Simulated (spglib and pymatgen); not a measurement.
Space group C2/c (No. 15); a = 9.9408 Å, b = 8.1807 Å, c = 6.4899 Å, α = 90.00°, β = 126.98°, γ = 90.00°

| atom | site | symmetry | x | y | z |
|---|---|---|---|---|---|
| La | 4e | 2 | 0.0000 | 0.2001 | 0.7500 |
| B | 4e | 2 | 0.0000 | 0.2223 | 0.2500 |
| B | 8f | 1 | 0.2732 | 0.0691 | 0.4185 |
| O | 8f | 1 | 0.1028 | 0.3132 | 0.4898 |
| O | 8f | 1 | 0.1059 | 0.1148 | 0.2155 |
| O | 8f | 1 | 0.2977 | 0.0846 | 0.0018 |

Task: Generate every atomic position in the conventional cell.

Result: 40 atoms, in fractional coordinates:

```json
[
 {"atom": "La", "x": "0.0000", "y": "0.2001", "z": "0.7500"},
 {"atom": "La", "x": "0.0000", "y": "0.7999", "z": "0.2500"},
 {"atom": "La", "x": "0.5000", "y": "0.2999", "z": "0.2500"},
 {"atom": "La", "x": "0.5000", "y": "0.7001", "z": "0.7500"},
 {"atom": "B", "x": "0.0000", "y": "0.2223", "z": "0.2500"},
 {"atom": "B", "x": "0.0000", "y": "0.7777", "z": "0.7500"},
 {"atom": "B", "x": "0.5000", "y": "0.2777", "z": "0.7500"},
 {"atom": "B", "x": "0.5000", "y": "0.7223", "z": "0.2500"},
 {"atom": "B", "x": "0.2268", "y": "0.4309", "z": "0.5815"},
 {"atom": "B", "x": "0.2268", "y": "0.5691", "z": "0.0815"},
 {"atom": "B", "x": "0.2732", "y": "0.0691", "z": "0.4185"},
 {"atom": "B", "x": "0.2732", "y": "0.9309", "z": "0.9185"},
 {"atom": "B", "x": "0.7268", "y": "0.0691", "z": "0.0815"},
 {"atom": "B", "x": "0.7268", "y": "0.9309", "z": "0.5815"},
 {"atom": "B", "x": "0.7732", "y": "0.4309", "z": "0.9185"},
 {"atom": "B", "x": "0.7732", "y": "0.5691", "z": "0.4185"},
 {"atom": "O", "x": "0.1028", "y": "0.3132", "z": "0.4898"},
 {"atom": "O", "x": "0.1028", "y": "0.6868", "z": "0.9898"},
 {"atom": "O", "x": "0.3972", "y": "0.1868", "z": "0.5102"},
 {"atom": "O", "x": "0.3972", "y": "0.8132", "z": "0.0102"},
 {"atom": "O", "x": "0.6028", "y": "0.1868", "z": "0.9898"},
 {"atom": "O", "x": "0.6028", "y": "0.8132", "z": "0.4898"},
 {"atom": "O", "x": "0.8972", "y": "0.3132", "z": "0.0102"},
 {"atom": "O", "x": "0.8972", "y": "0.6868", "z": "0.5102"},
 {"atom": "O", "x": "0.1059", "y": "0.1148", "z": "0.2155"},
 {"atom": "O", "x": "0.1059", "y": "0.8852", "z": "0.7155"},
 {"atom": "O", "x": "0.3941", "y": "0.3852", "z": "0.7845"},
 {"atom": "O", "x": "0.3941", "y": "0.6148", "z": "0.2845"},
 {"atom": "O", "x": "0.6059", "y": "0.3852", "z": "0.7155"},
 {"atom": "O", "x": "0.6059", "y": "0.6148", "z": "0.2155"},
 {"atom": "O", "x": "0.8941", "y": "0.1148", "z": "0.2845"},
 {"atom": "O", "x": "0.8941", "y": "0.8852", "z": "0.7845"},
 {"atom": "O", "x": "0.2023", "y": "0.4154", "z": "0.9982"},
 {"atom": "O", "x": "0.2023", "y": "0.5846", "z": "0.4982"},
 {"atom": "O", "x": "0.2977", "y": "0.0846", "z": "0.0018"},
 {"atom": "O", "x": "0.2977", "y": "0.9154", "z": "0.5018"},
 {"atom": "O", "x": "0.7023", "y": "0.0846", "z": "0.4982"},
 {"atom": "O", "x": "0.7023", "y": "0.9154", "z": "0.9982"},
 {"atom": "O", "x": "0.7977", "y": "0.4154", "z": "0.5018"},
 {"atom": "O", "x": "0.7977", "y": "0.5846", "z": "0.0018"}
]
```

Structure: Materials Project mp-4658, relaxed with DFT. By spglib and pymatgen, symprec 0.01 Å.
